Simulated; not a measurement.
# W2NO2 monolayer: a soft mode frozen in, part 2 of 2

Wanted: the energy along a soft mode of W2NO2 monolayer and the structure at the end.

DFT LDA, scalar-relativistic, plane waves, PAW.

So far, highest frequency on the path or at a solved wavevector (cm⁻¹): step 2 (the dispersion) 724. Also lowest frequency on the path (cm⁻¹): step 2 -134.

## Step 6: Relaxing from the distorted cell

Starting from the lowest point found, all atoms and the cell are let go, so that strain and other modes of the same symmetry can join in.

Contents of input.yaml:

```yaml
crystal:
  lattice:
    - [3.1360870587, 0.0, 0.0]
    - [0.0, 5.4318621226, 0.0]
    - [0.0, 0.0, 32.6]
  atoms:
    - { symbol: "N", position: [0.5255094959, 0.5, 0.3067484663] }
    - { symbol: "N", position: [-0.0255094959, 0.0, 0.3067484663] }
    - { symbol: W, position: [0.022140016, 0.3333333333, 0.3382181706] }
    - { symbol: W, position: [0.477859984, 0.8333333333, 0.3382181706] }
    - { symbol: W, position: [0.477859984, 0.1666666667, 0.2752787619] }
    - { symbol: W, position: [1.022140016, 0.6666666667, 0.2752787619] }
    - { symbol: O, position: [0.5165525295, 0.1666666667, 0.3694405224] }
    - { symbol: O, position: [0.9834474705, 0.6666666667, 0.3694405224] }
    - { symbol: O, position: [-0.0165525295, 0.3333333333, 0.2440564101] }
    - { symbol: O, position: [0.5165525295, 0.8333333333, 0.2440564101] }
  periodic: [true, true, false]
kpoints:
  mp_grid: { grid: [12, 8, 1] }
hamiltonian:
  xc: lda
scf:
  occupations: { method: methfessel_paxton, width: 0.15 }
output:
  forces: true
  stress: true
  eigenvalues: true
  write_density: true
  write_potential: true
  elf: true
  volumetric_format: npy
relax:
  adjacent_minimum: "off"
  f_tol: 0.002
  max_steps: 120
  cell: { stress_2d_tol: 0.005 }
```

Command:

```
$ dft run input.yaml --threads 8 --pin off --max-ram 14336MiB --backend cpu --events-out ev --progress --plain --runs-dir out
```

Numbers of over 12 decimals in the logs are rounded to 6 here.

The program printed:

```text
[...]
Crystal: 10 atoms, lattice volume = 555.334 Å³
Basis set: ecut = 420 eV, 10877 PW (Γ)
Bands: 55, of which v1, the nominal top of the filled ones, is band 45 counted from 1 (44 counted from 0)
Symmetry: 4 space group operations
[...]
k-points: 35 of 96
[...]
SCF iter   1: F=—  HF=-43488.424019 eV  |F-HF|=—  |Δ(HF+E_count)|=         —  Δρ=6.92e-3  dr2=3.85e-1  ethr=1.77e-3  ⟨swp⟩=12.8  Hψ=14209  notcnv=0
[...]
SCF iter   9: F=-43488.381670 eV  HF=-43488.381670 eV  |F-HF|=4.66e-10  |Δ(HF+E_count)|=   3.11e-8  S|Δr|=    0.00e0  Δρ=1.63e-7  dr2=9.64e-11  ethr=1.92e-12  ⟨swp⟩=13.7  Hψ=18925  notcnv=0
SCF 1 converged in 9 iterations: F = -43488.381670 eV  dr2 = 9.64e-11
[...]
relax step   1: F+E_penalty+E_count = -43488.38167020 eV  Δ(F+E_penalty+E_count) = +0.000e0 eV  max|allowed force component| = 2.348e-1 eV/Å  Δτ_max = 0.0000 Å  P = -0.485 N/m  Ω = 555.334 Å³  fix = [c, alpha, beta]  reactions: c +0.000 N/m; alpha +0.000 N/m/rad  (9 SCF iters, dr2 threshold 1.00e-7 eV, accepted)
[... from here on, the SCF cycles and remarks between the steps are left out ...]
relax step   2: F+E_penalty+E_count = -43488.39887512 eV  Δ(F+E_penalty+E_count) = -1.720e-2 eV  max|allowed force component| = 1.885e-1 eV/Å  Δτ_max = 0.0227 Å  P = +0.008 N/m  Ω = 551.199 Å³  energy of the carried Pulay correction = +4.331e-3 eV  fix = [c, alpha, beta]  reactions: c +0.000 N/m; alpha +0.000 N/m/rad  (5 SCF iters, dr2 threshold 1.00e-6 eV, accepted)
relax step   3: F+E_penalty+E_count = -43488.43096074 eV  Δ(F+E_penalty+E_count) = -3.209e-2 eV  max|allowed force component| = 3.643e-1 eV/Å  Δτ_max = 0.0181 Å  P = +0.255 N/m  Ω = 548.819 Å³  energy of the carried Pulay correction = +6.838e-3 eV  fix = [c, alpha, beta]  reactions: c -0.000 N/m; alpha -0.000 N/m/rad  (5 SCF iters, dr2 threshold 1.00e-6 eV, accepted)
relax step   4: F+E_penalty+E_count = -43488.54306173 eV  Δ(F+E_penalty+E_count) = -1.121e-1 eV  max|allowed force component| = 6.320e-1 eV/Å  Δτ_max = 0.0416 Å  P = +0.765 N/m  Ω = 543.212 Å³  energy of the carried Pulay correction = +1.279e-2 eV  fix = [c, alpha, beta]  reactions: c -0.000 N/m; alpha -0.000 N/m/rad  (6 SCF iters, dr2 threshold 1.00e-6 eV, accepted)
relax step   5: F+E_penalty+E_count = -43488.75140038 eV  Δ(F+E_penalty+E_count) = -2.083e-1 eV  max|allowed force component| = 8.009e-1 eV/Å  Δτ_max = 0.0486 Å  P = +1.156 N/m  Ω = 537.596 Å³  energy of the carried Pulay correction = +1.881e-2 eV  fix = [c, alpha, beta]  reactions: c +0.000 N/m; alpha -0.000 N/m/rad  (6 SCF iters, dr2 threshold 1.00e-6 eV, accepted)
relax step   6: F+E_penalty+E_count = -43488.98333688 eV  Δ(F+E_penalty+E_count) = -2.319e-1 eV  max|allowed force component| = 8.409e-1 eV/Å  Δτ_max = 0.0483 Å  P = +1.317 N/m  Ω = 532.530 Å³  energy of the carried Pulay correction = +2.429e-2 eV  fix = [c, alpha, beta]  reactions: c +0.000 N/m; alpha -0.000 N/m/rad  (5 SCF iters, dr2 threshold 1.00e-6 eV, accepted)
relax step   7: F+E_penalty+E_count = -43488.84961360 eV  Δ(F+E_penalty+E_count) = +1.337e-1 eV  max|allowed force component| = 1.487e0 eV/Å  Δτ_max = 0.1346 Å  P = +1.179 N/m  Ω = 524.614 Å³  energy of the carried Pulay correction = +3.297e-2 eV  fix = [c, alpha, beta]  (7 SCF iters, dr2 threshold 1.00e-6 eV, rejected (line search))
relax step   8: F+E_penalty+E_count = -43489.12764177 eV  Δ(F+E_penalty+E_count) = -1.443e-1 eV  max|allowed force component| = 7.343e-1 eV/Å  Δτ_max = 0.0658 Å  P = -1.167 N/m  Ω = 541.454 Å³  energy of the carried Pulay correction = +1.467e-2 eV  fix = [c, alpha, beta]  reactions: c +0.000 N/m; alpha -0.000 N/m/rad  (12 SCF iters, accepted)
relax step   9: F+E_penalty+E_count = -43489.29686584 eV  Δ(F+E_penalty+E_count) = -1.692e-1 eV  max|allowed force component| = 1.135e-1 eV/Å  Δτ_max = 0.0866 Å  P = -0.511 N/m  Ω = 536.533 Å³  energy of the carried Pulay correction = +1.996e-2 eV  fix = [c, alpha, beta]  reactions: c +0.000 N/m; alpha -0.000 N/m/rad  (6 SCF iters, dr2 threshold 1.00e-6 eV, accepted)
relax step  10: F+E_penalty+E_count = -43489.25456114 eV  Δ(F+E_penalty+E_count) = +4.230e-2 eV  max|allowed force component| = 5.074e-1 eV/Å  Δτ_max = 0.0715 Å  P = +1.281 N/m  Ω = 528.647 Å³  energy of the carried Pulay correction = +2.853e-2 eV  fix = [c, alpha, beta]  (6 SCF iters, dr2 threshold 1.00e-6 eV, rejected (line search))
relax step  11: F+E_penalty+E_count = -43489.30950598 eV  Δ(F+E_penalty+E_count) = -1.264e-2 eV  max|allowed force component| = 4.682e-2 eV/Å  Δτ_max = 0.0256 Å  P = +0.074 N/m  Ω = 533.335 Å³  energy of the carried Pulay correction = +2.342e-2 eV  fix = [c, alpha, beta]  reactions: c +0.000 N/m; alpha +0.000 N/m/rad  (11 SCF iters, accepted)
relax step  12: F+E_penalty+E_count = -43489.30937648 eV  Δ(F+E_penalty+E_count) = +1.295e-4 eV  max|allowed force component| = 7.642e-3 eV/Å  Δτ_max = 0.0040 Å  P = -0.032 N/m  Ω = 533.980 Å³  energy of the carried Pulay correction = +2.272e-2 eV  fix = [c, alpha, beta]  reactions: c +0.000 N/m; alpha +0.000 N/m/rad  (5 SCF iters, dr2 threshold 1.37e-7 eV, accepted)
[...]
relax step  16: F+E_penalty+E_count = -43489.32602500 eV  Δ(F+E_penalty+E_count) = -1.112e-3 eV  max|allowed force component| = 6.408e-3 eV/Å  Δτ_max = 0.0029 Å  P = +0.026 N/m  Ω = 533.811 Å³  energy of the carried Pulay correction = +6.366e-5 eV  fix = [c, alpha, beta]  reactions: c +0.000 N/m; alpha +0.000 N/m/rad  (4 SCF iters, dr2 threshold 4.18e-7 eV, accepted)
relax step  17: F+E_penalty+E_count = -43489.32591576 eV  Δ(F+E_penalty+E_count) = +1.092e-4 eV  max|allowed force component| = 7.747e-3 eV/Å  Δτ_max = 0.0011 Å  P = -0.007 N/m  Ω = 533.916 Å³  energy of the carried Pulay correction = -5.214e-5 eV  fix = [c, alpha, beta]  reactions: c -0.000 N/m; alpha -0.000 N/m/rad  (5 SCF iters, dr2 threshold 2.57e-9 eV, accepted)
relax step  18: F+E_penalty+E_count = -43489.32596304 eV  Δ(F+E_penalty+E_count) = -4.728e-5 eV  max|allowed force component| = 6.574e-4 eV/Å  Δτ_max = 0.0004 Å  P = +0.000 N/m  Ω = 533.880 Å³  energy of the carried Pulay correction = -1.200e-5 eV  fix = [c, alpha, beta]  reactions: c +0.000 N/m; alpha +0.000 N/m/rad  (4 SCF iters, dr2 threshold 3.75e-9 eV, accepted)
relax step  19: F+E_penalty+E_count = -43489.32597765 eV  Δ(F+E_penalty+E_count) = -1.462e-5 eV  max|allowed force component| = 6.065e-4 eV/Å  Δτ_max = 0.0000 Å  P = +0.000 N/m  Ω = 533.880 Å³  fix = [c, alpha, beta]  reactions: c +0.000 N/m; alpha -0.000 N/m/rad  stress off target by 1.46e-2 N/m on what of the cell is left free  SCF on the basis re-selected at this cell (its energy is not comparable with the rows above)  (7 SCF iters)
relax step  20: F+E_penalty+E_count = -43489.32598748 eV  Δ(F+E_penalty+E_count) = -9.828e-6 eV  max|allowed force component| = 2.782e-4 eV/Å  Δτ_max = 0.0001 Å  P = +0.000 N/m  Ω = 533.871 Å³  energy of the carried Pulay correction = +8.697e-6 eV  fix = [c, alpha, beta]  reactions: c -0.000 N/m; alpha -0.000 N/m/rad  (5 SCF iters, dr2 threshold 2.67e-10 eV, accepted)
relax step  21: F+E_penalty+E_count = -43489.32596473 eV  Δ(F+E_penalty+E_count) = +2.275e-5 eV  max|allowed force component| = 2.760e-4 eV/Å  Δτ_max = 0.0000 Å  P = -0.000 N/m  Ω = 533.871 Å³  fix = [c, alpha, beta]  reactions: c +0.000 N/m; alpha -0.000 N/m/rad  stress off target by 7.81e-4 N/m on what of the cell is left free  SCF on the basis re-selected at this cell (its energy is not comparable with the rows above)  (9 SCF iters)
basis re-selected at this cell: Δ(F+E_penalty+E_count) = +2.275e-5 eV, ΔP = -0.000 N/m vs the last step (what re-selecting the basis moved, of the pressure what is left beyond the Pulay correction that the steps carried, after the strain that the cell walked since its last selection, with what the two solves' SCF thresholds leave and, on support functions, any second-order correction that the steps lacked; it is no m [...]
WARN: The output density's exchange-correlation potential varies sharply where the density is thin. Do not read a vacuum level from v_tot or v_xc, or from such a field of the output density. On a cell that repeats whose density bears no net charge and no dipole along the vacuum's axis use v_es (v_loc + v_h of the components); under efield.dipole_correction with no amplitude use v_es + v_field, which holds any externa [...]
SCF converged after 9 iterations
[...]
Free energy (F): -43489.325965 eV
[...]
Internal energy: -43489.329264 eV  (E = F + TS)
E sigma→0 (E₀):  -43489.326790 eV
Entropy (-TS):   0.003300 eV (0.330 meV/atom)
Fermi energy:    -5.598430 eV
[...]
--- Forces (eV/Å), atoms counted from 1 ---
  atom   1  N      0.00006001     0.00000000     0.00000000
  atom   2  N     -0.00006001     0.00000000     0.00000000
  atom   3  W      0.00016288    -0.00027602    -0.00008272
  atom   4  W     -0.00016288    -0.00027602    -0.00008272
  atom   5  W     -0.00016288     0.00027602     0.00008272
  atom   6  W      0.00016288     0.00027602     0.00008272
  atom   7  O     -0.00008521     0.00015280    -0.00002574
  atom   8  O      0.00008521     0.00015280    -0.00002574
  atom   9  O      0.00008521    -0.00015280     0.00002574
  atom  10  O     -0.00008521    -0.00015280     0.00002574
  max |Σ_I F_I| component: 0.00e0 eV/Å
--- 2D stress c σ (N/m, compression-positive) ---
        0.000599       0.000000       0.000000
        0.000000      -0.000781       0.000000
        0.000000       0.000000      -0.000000
  P = ½ c Tr σ = -0.0001 N/m
--- Band table (eV; the first three rows and the last of 35) ---
  k-point 0: bands = [... 41 lower, -8.2771, -7.7687, -6.9018, -6.3446, -5.6845, -4.7448, -3.9787, -3.8758, ... 6 higher]
  k-point 1: bands = [... 41 lower, -8.1027, -7.8698, -7.1299, -6.4296, -5.3214, -4.6125, -4.2696, -3.8218, ... 6 higher]
  k-point 2: bands = [... 41 lower, -8.1357, -7.9038, -7.4145, -6.3800, -4.9139, -4.3732, -4.3574, -3.7228, ... 6 higher]
  k-point 34: bands = [... 41 lower, -8.2085, -6.8447, -6.8447, -5.2045, -5.2045, -4.6146, -4.6146, -3.4946, ... 6 higher]
--- Relaxed structure (18 steps of the walk, 16 accepted, 3 SCFs on fresh bases) ---
  F+E_penalty+E_count = -43489.32596473 eV   max|allowed force component| = 2.760e-4 eV/Å   (the final SCF, on the basis selected at the relaxed cell)
  cell:  # Å, volume = 533.8712 Å³
    - [3.338788, 0.0, 0.0]
    - [0.0, 4.904898, 0]
    - [0.0, 0, 32.6]
  atoms:
    - { symbol: N, position: [0.562816, 0.5, 0.30674846626] }
    - { symbol: N, position: [-0.062816, -4.8627661805478425e-19, 0.30674846626] }
    - { symbol: W, position: [0.063640, 0.351257, 0.340635] }
    - { symbol: W, position: [0.436360, 0.851257, 0.340635] }
    - { symbol: W, position: [0.436360, 0.148743, 0.272862] }
    - { symbol: W, position: [1.063640, 0.648743, 0.272862] }
    - { symbol: O, position: [0.550703, 0.197982, 0.371534] }
    - { symbol: O, position: [0.949297, 0.697982, 0.371534] }
    - { symbol: O, position: [-0.050703, 0.302018, 0.241963] }
    - { symbol: O, position: [0.550703, 0.802018, 0.241963] }
```

It took 7 min on 8 threads of Intel Xeon Platinum 8488C (Sapphire Rapids), shared host; peak memory 2.2 GiB.

The steps of the relaxation:

| step | energy less that of the first step (eV) | largest force component (eV/Å) | volume (Å³) |
| --- | --- | --- | --- |
| 1 | 0.0000 | 0.2348 | 555.33 |
| 2 | -0.0172 | 0.1885 | 551.20 |
| 3 | -0.0493 | 0.3643 | 548.82 |
| 4 | -0.1614 | 0.6320 | 543.21 |
| 5 | -0.3697 | 0.8009 | 537.60 |
| 6 | -0.6017 | 0.8409 | 532.53 |
| 7 | -0.4679 | 1.4870 | 524.61 |
| 8 | -0.7460 | 0.7343 | 541.45 |
| 9 | -0.9152 | 0.1135 | 536.53 |
| 10 | -0.8729 | 0.5074 | 528.65 |
| 11 | -0.9278 | 0.0468 | 533.34 |
| 12 | -0.9277 | 0.0076 | 533.98 |
| 13 | -0.9278 | 0.0029 | 533.87 |
| 14 | -0.9278 | 0.0010 | 533.89 |
| 15* | -0.9432 | 0.0027 | 533.89 |
| 16 | -0.9444 | 0.0064 | 533.81 |
| 17 | -0.9442 | 0.0077 | 533.92 |
| 18 | -0.9443 | 0.0007 | 533.88 |
| 19* | -0.9443 | 0.0006 | 533.88 |
| 20 | -0.9443 | 0.0003 | 533.87 |
| 21* | -0.9443 | 0.0003 | 533.87 |

Relaxation steps marked * repeat the geometry before them on a plane-wave basis chosen anew for their cell, so energy and pressure can jump there. Relaxation steps 7, 10 were tried and not accepted.

Forces are held to the 4 operations that the run works with; a distortion that breaks them can't arise in this run.

| cell as run | before | after | change |
| --- | --- | --- | --- |
| a (Å) | 3.136 | 3.339 | +6.5 % |
| b (Å) | 5.432 | 4.905 | -9.7 % |

The atoms that moved most (Å, along periodic axes as changes of fractional coordinates times the final cell, across vacuum about the mean position):

| atom | dx | dy | dz | length |
| --- | --- | --- | --- | --- |
| O7 | 0.114 | 0.154 | 0.068 | 0.203 |
| O10 | 0.114 | -0.154 | -0.068 | 0.203 |
| O8 | -0.114 | 0.154 | 0.068 | 0.203 |
| O9 | -0.114 | -0.154 | -0.068 | 0.203 |
| W6 | 0.139 | -0.088 | -0.079 | 0.182 |
| W5 | -0.139 | -0.088 | -0.079 | 0.182 |
| W4 | -0.139 | 0.088 | 0.079 | 0.182 |
| W3 | 0.139 | 0.088 | 0.079 | 0.182 |

The relaxed structure:

```xyz
10
Lattice="3.3388 0.0000 0.0000 0.0000 4.9049 0.0000 0.0000 0.0000 32.6000" Properties=species:S:1:pos:R:3
N     1.8791    2.4524   10.0000
N    -0.2097    0.0000   10.0000
W     0.2125    1.7229   11.1047
W     1.4569    4.1753   11.1047
W     1.4569    0.7296    8.8953
W     3.5513    3.1820    8.8953
O     1.8387    0.9711   12.1120
O     3.1695    3.4235   12.1120
O    -0.1693    1.4814    7.8880
O     1.8387    3.9338    7.8880
```

Numbers from this step:

| Item | Value |
| --- | --- |
| area per atom | 1.638 Å² |

Valence density in the bc plane at fractional x = 0.551, with atoms of N and O within 0.2 Å of it. It is the smooth field of the valence electrons, not physical close to the nuclei.

Ten steps, logarithmic in the rise over the least value, from '0' (0.0 e/Å³) to '9' (3.8 e/Å³), each cell a mean:
```
00000000000000
00000000000000
00000000000000
00000000000000
00000000000000
00000000000000
00000000000000
00000000000000
00000000000000
00000000000000
00000000000000
00000000000000
00000000000000
00000000000000
46887421112222
67887544458998
66655789866776
89997555557876
43332211368986
00000000000000
00000000000000
00000000000000
00000000000000
00000000000000
```
Columns run along b (4.9 Å), rows up along c (32.6 Å). Atoms in or near the plane, at fractional coordinates: N at (0.50, 0.31), O at (0.20, 0.37), O at (0.80, 0.24).

Electrostatic potential energy in the bc plane at fractional x = 0.551, with atoms of N and O within 0.2 Å of it. With pseudopotentials it is smooth inside the atoms' cores, unlike the true potential.

Ten even steps from '0' (-42 eV) to '9' (0 eV), each cell a mean:
```
99999999999999
99999999999999
99999999999999
99999999999999
99999999999999
99999999999999
99999999999999
99999999999999
99999999999999
99999999999999
99999999999999
99999999999999
99999999999999
99999999999999
97557999999989
45446888862001
65567510266445
20003788886556
88889999984348
99999999999999
99999999999999
99999999999999
99999999999999
99999999999999
```
Columns run along b (4.9 Å; values clipped at the 3rd and 97th percentile), rows up along c (32.6 Å). Atoms in or near the plane, at fractional coordinates: N at (0.50, 0.31), O at (0.20, 0.37), O at (0.80, 0.24).

ELF in the bc plane at fractional x = 0.551, with atoms of N and O within 0.2 Å of it. It is the smooth field of the valence electrons, not physical close to the nuclei.

Ten even steps from '_' (0.00) to '@' (0.74), each cell a mean:
```
____________________________
____________________________
____________________________
____________________________
____________________________
____________________________
____________________________
____________________________
____________________________
____________________________
____________________________
____________________________
____________________________
____....____________________
++@@@@@@@@++..______..____..
==********==----::::++######
==----::==@@%%**@@##--======
++%%%%##==::========++++**==
--........______--%%@@@@@@@@
____________________..::::..
____________________________
____________________________
____________________________
____________________________
```
Columns run along b (4.9 Å), rows up along c (32.6 Å). Atoms in or near the plane, at fractional coordinates: N at (0.50, 0.31), O at (0.20, 0.37), O at (0.80, 0.24).

The distorted start has space group P2/c; the relaxation ends in P2/c.

## Step 7: The phases reached

The phases reached along the modes that were followed are set side by side.

Energies are those of the first relaxation, on the mesh of the frozen mode; space group, volume and gap are those of the last relaxation. Phases, by row:

| mode frozen in | space group | energy from parent (meV/atom) | volume (Å³/atom) | gap on mesh (eV) | lowest zone-centre optical mode (cm⁻¹) | largest shift (Å) |
| --- | --- | --- | --- | --- | --- | --- |
| parent | P-3m1 | 0 | 55.53 | 0 | – | – |
| q = (0, -0.5, 0), 134i cm⁻¹ | P2_1/m | -135.5 | 47.08 | 0 | – | 0.683 |
| q = (0, -0.5, 0), 51i cm⁻¹ | P2/c | -95.52 | 53.39 | 0 | – | 0.243 |

## Step 8: Results

```yaml
unstable_mode_of_the_parent: q = (0, -0.5, 0), 51i cm⁻¹
depth_at_the_lowest_point_sampled: 1.07 meV/atom
largest_atomic_shift_at_that_point: 0.08 Å
space_group_reached_within_0p01_a: P2/c
energy_gained_over_the_parent_first_relaxation_on_the_mesh_of_the_frozen_mode: 95.5 meV/atom
area_per_atom_phase_reached: 1.64 Å²
```

What this shows: Along this mode the structure falls into P2/c, 95.5 meV/atom below the parent. At the parent's cell the well is 1.066 meV/atom deep on the steps tried, with its lowest point at a shift of 0.08 Å. Relaxing atoms and cell changes the gain by +94.46 meV/atom against the lowest step (energies at zero smearing). Most of the total comes from this relaxation. The modes of the phase reached were not computed on this path. Of the 2 patterns followed to their end from this parent, this one ends 40.0 meV/atom above the lowest, P2_1/m. Each path keeps the symmetry of its pattern, so a lower phase may lie along a pattern not tried. The q mesh stands for a supercell only 6.3 Å across, so branches between the solved wavevectors are rough. With no gap, or one that is small against the smearing, the frequencies hang on the k mesh and the smearing, most of all near Kohn anomalies. The phonon runs are without spin polarisation, although the cell has an odd electron count. In a sheet or slab the interpolated bending branch near Γ is rough, since the rotational sum rule isn't imposed. Spin-orbit coupling is left out, which can matter for the heavy elements here. A phonon run warned that its eigensolver left some bands unconverged in a pass. The starting cell was built on a prototype and not taken from a measurement.

[Logs are printed without paths, hosts, clocks, repeated set-up lines and the standing remarks that a program may print on its own settings, such as how far it seeks lower states.]

[Hosts, paths, dates, database ids (printed as entryN), source tags and the programs' standing remarks are cut or masked in the printed files.]
